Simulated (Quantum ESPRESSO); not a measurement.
Output of a Quantum ESPRESSO run (abridged):

```
     Message from routine setup:
     using ibrav=0 with symmetry is DISCOURAGED, use correct ibrav instead
     G-vector sticks info
     --------------------
     sticks:   dense  smooth     PW     G-vecs:    dense   smooth      PW
     Sum         721     721    211                90213    90213   14291

     bravais-lattice index     =            0
     lattice parameter (alat)  =       5.5411  a.u.
     unit-cell volume          =     852.2670 (a.u.)^3
     number of atoms/cell      =            4
     number of atomic types    =            1
     number of electrons       =        48.00
     number of Kohn-Sham states=           29
     kinetic-energy cutoff     =      85.0000  Ry
     charge density cutoff     =     340.0000  Ry
     scf convergence threshold =      1.0E-09
     mixing beta               =       0.2000
     number of iterations used =            8  local-TF  mixing
     Exchange-correlation= PBE
                           (   1   4   3   4   0   0   0)

     crystal axes: (cart. coord. in units of alat)
               a(1) = (   1.000000   0.000000   0.000000 )
               a(2) = (  -0.500000   0.866025   0.000000 )
               a(3) = (   0.000000   0.000000   5.784482 )

     reciprocal axes: (cart. coord. in units 2 pi/alat)
               b(1) = (  1.000000  0.577350 -0.000000 )
               b(2) = (  0.000000  1.154701  0.000000 )
               b(3) = (  0.000000 -0.000000  0.172876 )

     ./Ti.upf
     Pseudo is Norm-conserving + core correction, Zval = 12.0
     Using radial grid of 1586 points,  6 beta functions with:

     atomic species   valence    mass     pseudopotential
     Ti               12.00    47.86700     Ti( 1.00)

     12 Sym. Ops., with inversion, found

   Cartesian axes

     site n.     atom                  positions (alat units)
         1        Ti     tau(   1) = (  -0.0000000   0.5773503   1.7052017  )
         2        Ti     tau(   2) = (   0.5000000   0.2886751   2.4965825  )
         3        Ti     tau(   3) = (  -0.0000000   0.5773503   3.2879344  )
         4        Ti     tau(   4) = (   0.5000000   0.2886751   4.0792805  )

   Crystallographic axes

     site n.     atom                  positions (cryst. coord.)
         1        Ti     tau(   1) = (  0.3333333  0.6666667  0.2947890  )
         2        Ti     tau(   2) = (  0.6666667  0.3333333  0.4316000  )
         3        Ti     tau(   3) = (  0.3333333  0.6666667  0.5684060  )
         4        Ti     tau(   4) = (  0.6666667  0.3333333  0.7052110  )

     number of k points=    12  Gaussian smearing, width (Ry)=  0.0200
                       cart. coord. in units 2pi/alat
        k(    1) = (   0.0000000   0.0000000   0.0000000), wk =   0.0246914
        k(    2) = (   0.0000000   0.1283001   0.0000000), wk =   0.1481481
        k(    3) = (   0.0000000   0.2566001   0.0000000), wk =   0.1481481
   [... 9 lines left out ...]

     Dense  grid:    90213 G-vectors     FFT dimensions: (  36,  36, 192)

     Initial potential from superposition of free atoms

     starting charge      47.9937, renormalised to      48.0000

     Self-consistent Calculation

     iteration #  1     ecut=    85.00 Ry     beta= 0.20
     Davidson diagonalization with overlap

---- Real-time Memory Report at c_bands before calling an iterative solver
           154 MiB given to the printing process from OS
           121 MiB allocation reported by mallinfo(arena+hblkhd)
------------------
     ethr =  1.00E-02,  avg # of iterations =  2.6

     total energy              =    -474.77195729 Ry
     estimated scf accuracy    <       5.42356188 Ry

     iteration #  2     ecut=    85.00 Ry     beta= 0.20
     Davidson diagonalization with overlap

---- Real-time Memory Report at c_bands before calling an iterative solver
           203 MiB given to the printing process from OS
           158 MiB allocation reported by mallinfo(arena+hblkhd)
------------------
     ethr =  1.00E-02,  avg # of iterations =  1.0

     total energy              =    -474.70281550 Ry
     estimated scf accuracy    <       2.07054889 Ry

     iteration #  3     ecut=    85.00 Ry     beta= 0.20
     Davidson diagonalization with overlap

---- Real-time Memory Report at c_bands before calling an iterative solver
           205 MiB given to the printing process from OS
           161 MiB allocation reported by mallinfo(arena+hblkhd)
------------------
     ethr =  4.31E-03,  avg # of iterations =  1.1

     total energy              =    -474.68151308 Ry
     estimated scf accuracy    <       0.35207122 Ry

   [... 35 blocks of this kind left out ...]

     iteration # 39     ecut=    85.00 Ry     beta= 0.20
     Davidson diagonalization with overlap

---- Real-time Memory Report at c_bands before calling an iterative solver
           223 MiB given to the printing process from OS
           180 MiB allocation reported by mallinfo(arena+hblkhd)
------------------
     ethr =  2.10E-12,  avg # of iterations =  1.5

     total energy              =    -474.71154933 Ry
     estimated scf accuracy    <          1.2E-09 Ry

     iteration # 40     ecut=    85.00 Ry     beta= 0.20
     Davidson diagonalization with overlap

---- Real-time Memory Report at c_bands before calling an iterative solver
           223 MiB given to the printing process from OS
           180 MiB allocation reported by mallinfo(arena+hblkhd)
------------------
     ethr =  2.10E-12,  avg # of iterations =  2.2

     End of self-consistent calculation

          k = 0.0000 0.0000 0.0000 ( 11261 PWs)   bands (ev):

   -51.3394 -51.3224 -51.1194 -51.0489 -27.8009 -27.7252 -27.4345 -27.3039
   -27.3039 -27.2869 -27.2869 -27.1452 -27.1038 -27.1038 -27.0516 -27.0516
    -0.1923   0.7684   1.9459   2.7690   5.4242   5.5764   5.9240   6.1686
     6.2982   6.2983   6.3482   6.3482   6.3706

     occupation numbers
     1.0000   1.0000   1.0000   1.0000   1.0000   1.0000   1.0000   1.0000
     1.0000   1.0000   1.0000   1.0000   1.0000   1.0000   1.0000   1.0000
     1.0000   1.0000   1.0000   1.0000   0.7936   0.5110   0.0376   0.0011
     0.0001   0.0001   0.0000   0.0000   0.0000

          k = 0.0000 0.1283 0.0000 ( 11214 PWs)   bands (ev):

   -51.3303 -51.3134 -51.1096 -51.0427 -27.7815 -27.7161 -27.4481 -27.3589
   -27.3354 -27.3173 -27.3004 -27.1788 -27.1236 -27.1186 -27.1007 -27.0612
     0.1443   1.0899   2.2575   3.0616   5.3526   5.4665   5.7520   5.8435
     6.0003   6.0979   6.3386   6.4858   6.5518

     occupation numbers
     1.0000   1.0000   1.0000   1.0000   1.0000   1.0000   1.0000   1.0000
     1.0000   1.0000   1.0000   1.0000   1.0000   1.0000   1.0000   1.0000
     1.0000   1.0000   1.0000   1.0000   0.8831   0.7254   0.1879   0.0867
     0.0148   0.0036   0.0000   0.0000   0.0000

   [... 10 blocks of this kind left out ...]

     the Fermi energy is     5.5817 ev

!    total energy              =    -474.71154918 Ry
     estimated scf accuracy    <          5.6E-10 Ry
     smearing contrib. (-TS)   =      -0.02226503 Ry
     internal energy E=F+TS    =    -474.68928415 Ry

     The total energy is F=E-TS. E is the sum of the following terms:
     one-electron contribution =   -1416.68869183 Ry
     hartree contribution      =     710.36750655 Ry
     xc contribution           =     -69.63987894 Ry
     ewald contribution        =     301.27178007 Ry

     convergence has been achieved in  40 iterations

     Forces acting on atoms (cartesian axes, Ry/au):

     atom    1 type  1   force =     0.00000000    0.00000000    0.01595432
     atom    2 type  1   force =     0.00000000    0.00000000   -0.02404236
     atom    3 type  1   force =     0.00000000    0.00000000    0.02404236
     atom    4 type  1   force =     0.00000000    0.00000000   -0.01595432

     Total force =     0.040806     Total SCF correction =     0.000111

          total   stress  (Ry/bohr**3)                   (kbar)     P=      -16.48
  -0.00010665  -0.00000000   0.00000000          -15.69       -0.00        0.00
  -0.00000000  -0.00010665   0.00000000           -0.00      -15.69        0.00
   0.00000000   0.00000000  -0.00012281            0.00        0.00      -18.07

   JOB DONE.
```

Problem. Write an input that gives this output.

Solution. Other spellings and defaults could give the same log, and not every line can be read from it. The input that was run (DFT, PBE, plane waves, PseudoDojo standard norm-conserving (PBE) pseudopotentials):

```fortran
&control
 calculation = 'scf',
 prefix = 'pwscf',
 outdir = './tmp',
 pseudo_dir = './',
 verbosity = 'high',
 tprnfor = .true.,
 tstress = .true.,
/
&system
 ibrav = 0,
 nat = 4,
 ntyp = 1,
 ecutwfc = 85,
 occupations = 'smearing',
 smearing = 'gauss',
 degauss = 0.019992,
/
&electrons
 conv_thr = 1.0d-9,
 mixing_beta = 0.2,
 mixing_mode = 'local-TF',
/
ATOMIC_SPECIES
Ti    47.8670  Ti.upf
ATOMIC_POSITIONS crystal
Ti    0.333333333    0.666666667    0.294789000
Ti    0.666666667    0.333333333    0.431600000
Ti    0.333333333    0.666666667    0.568406000
Ti    0.666666667    0.333333333    0.705211000
K_POINTS automatic
9 9 1  0 0 0
CELL_PARAMETERS bohr
   5.541068442     0.000000000     0.000000000
  -2.770534221     4.798706035     0.000000000
   0.000000000     0.000000000    32.052211718
```

The starting cell comes from a database of computed structures (which also holds hypothetical and non-ambient phases and stackings), without a prior relaxation at this level. The slab is cut from that crystal, and its faces are unrelaxed. Its lattice was rescaled in the plane by a random factor within 2.5 % of one. Spin polarisation is off.
